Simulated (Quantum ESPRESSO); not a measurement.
Cs2TlInF6: field gradients at the nuclei

```xyz
10
Lattice="0.0000 4.8211 4.8211 4.8211 0.0000 4.8211 4.8211 4.8211 0.0000" Properties=species:S:1:pos:R:3 pbc="T T T"
Cs     7.2317     7.2317     7.2317
Cs     2.4106     2.4106     2.4106
Tl     0.0000     0.0000     0.0000
In     4.8211     4.8211     4.8211
F      2.7031     4.8211     4.8211
F      6.9392     4.8211     4.8211
F      4.8211     2.7031     4.8211
F      4.8211     6.9392     4.8211
F      4.8211     4.8211     2.7031
F      4.8211     4.8211     6.9392
```
The cell comes from the Materials Project (a computed structure). It is Cs2TlInF6 in Fm-3m; whether this form has been observed was not checked. Stability against distortions was not tested.

Computed: field gradients by a PBE PAW density (pw.x of a modified build of Quantum ESPRESSO, JTH datasets) with the all-electron reconstruction of Petrilli and co-workers, 22.5 Ha, k-mesh 4×4×4 through Γ.

```csv
site,site symmetry,Vzz (10²¹ V/m²),η_Q,∣C_Q∣ (MHz)
"Cs (atoms 1, 2)",-43m,0,–,0 (¹³³Cs)
Tl (atom 3),m-3m,0,–,–
In (atom 4),m-3m,0,–,0 (¹¹⁵In)
"F (atoms 5, 6, 7, 8, 9, 10)",4mm,8.52,0.00,–
```

Quadrupole moments taken as inputs (sizes, barn, from the tables of PySCF and pymatgen): ¹³³Cs 0.00343, ¹¹⁵In 0.77.

Convention: |Vzz| is the largest principal value, η_Q = (Vxx − Vyy)/Vzz, |C_Q| = |eQVzz/h|. Cores are frozen. Against all-electron runs on small test molecules, this scheme's |Vzz| missed by −6 to +4 % (−29 % in KF) on F.
